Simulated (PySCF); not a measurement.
Gas-phase reaction: 2 SiH₄ = Si₂H₆ + H₂

Method: PySCF energies plus ideal-gas RRHO corrections (1 bar). † marks an energy on the PBE0/def2-TZVP geometry and frequencies; other levels use their own. 6-31G* has spherical d functions here. All species are closed-shell singlets. B3LYP is the form with VWN-RPA correlation. The harmonic model lacks anharmonicity and excited electronic states, which grow with temperature; levels with a mode under 35 cm⁻¹ are left out. Internal rotation in Si₂H₆ is treated as a harmonic vibration of one conformer, which makes the entropy rough.

```json
[
 {"level": "B3LYP/6-31G*", "ΔE electronic, kJ": "24", "ΔH°(298 K), kJ": "19", "ΔS°(298 K), J/K": "-5", "ΔG°(2000 K), kJ": "-4"},
 {"level": "B3LYP/def2-TZVP†", "ΔE electronic, kJ": "28", "ΔH°(298 K), kJ": "22", "ΔS°(298 K), J/K": "-5", "ΔG°(2000 K), kJ": "-2"},
 {"level": "BLYP/def2-TZVP†", "ΔE electronic, kJ": "25", "ΔH°(298 K), kJ": "19", "ΔS°(298 K), J/K": "-5", "ΔG°(2000 K), kJ": "-5"},
 {"level": "HF/def2-TZVP†", "ΔE electronic, kJ": "49", "ΔH°(298 K), kJ": "44", "ΔS°(298 K), J/K": "-5", "ΔG°(2000 K), kJ": "19"},
 {"level": "M06-2X/def2-TZVP†", "ΔE electronic, kJ": "19", "ΔH°(298 K), kJ": "13", "ΔS°(298 K), J/K": "-5", "ΔG°(2000 K), kJ": "-11"},
 {"level": "PBE/def2-SVP", "ΔE electronic, kJ": "15", "ΔH°(298 K), kJ": "10", "ΔS°(298 K), J/K": "-4", "ΔG°(2000 K), kJ": "-16"},
 {"level": "PBE0/def2-QZVP†", "ΔE electronic, kJ": "15", "ΔH°(298 K), kJ": "9", "ΔS°(298 K), J/K": "-5", "ΔG°(2000 K), kJ": "-15"},
 {"level": "PBE0/def2-TZVP", "ΔE electronic, kJ": "15", "ΔH°(298 K), kJ": "9", "ΔS°(298 K), J/K": "-5", "ΔG°(2000 K), kJ": "-15"},
 {"level": "r2SCAN/def2-TZVP†", "ΔE electronic, kJ": "13", "ΔH°(298 K), kJ": "8", "ΔS°(298 K), J/K": "-5", "ΔG°(2000 K), kJ": "-17"},
 {"level": "ωB97M-V/def2-TZVP†", "ΔE electronic, kJ": "24", "ΔH°(298 K), kJ": "19", "ΔS°(298 K), J/K": "-5", "ΔG°(2000 K), kJ": "-6"}
]
```
ΔH° is lowest at r2SCAN/def2-TZVP† and highest at HF/def2-TZVP†. No reference value is set beside these.
